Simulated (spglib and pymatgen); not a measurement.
Simulated powder pattern, Cu Kα, λ = 1.54184 Å (kinematic, ideal powder, no thermal factors, no anomalous dispersion; the 14 strongest lines at most, above 1 %, up to 2θ = 90°):

| 2θ (°) | I/Imax (%) |
|---|---|
| 32.29 | 100 |
| 35.14 | 84 |
| 36.21 | 59 |
| 41.27 | 21 |
| 42.70 | 16 |
| 44.57 | 24 |
| 50.11 | 12 |
| 55.29 | 23 |
| 58.72 | 28 |
| 62.35 | 12 |
| 66.18 | 25 |
| 69.29 | 9.1 |
| 74.33 | 8.7 |
| 75.96 | 8.3 |

**Question.** Which structure gives this pattern?
(A) NdInPt4, F-43m (No. 216), a = b = c = 7.6607 Å, α = β = γ = 90.00°
(B) NdInCu, P-62m (No. 189), a = b = 7.5787 Å, c = 4.0661 Å, α = β = 90.00°, γ = 120.00°
(C) NdInCu4, F-43m (No. 216), a = b = c = 7.2838 Å, α = β = γ = 90.00°
(D) NdGa3Cu, I-4m2 (No. 119), a = b = 4.1598 Å, c = 10.5657 Å, α = β = γ = 90.00°

**Answer.** B, NdInCu, P-62m (No. 189), a = b = 7.5787 Å, c = 4.0661 Å, α = β = 90.00°, γ = 120.00°

Other candidates: NdGa3Cu, DFT-relaxed, Materials Project mp-1220168; NdInCu4, DFT-relaxed, Materials Project mp-1206278; NdInPt4, DFT-relaxed, Materials Project mp-1071890.

The structure is the DFT-relaxed one (GGA, GGA+U or r2SCAN) of Materials Project entry mp-22696. Worked out with spglib and pymatgen to 0.01 Å.
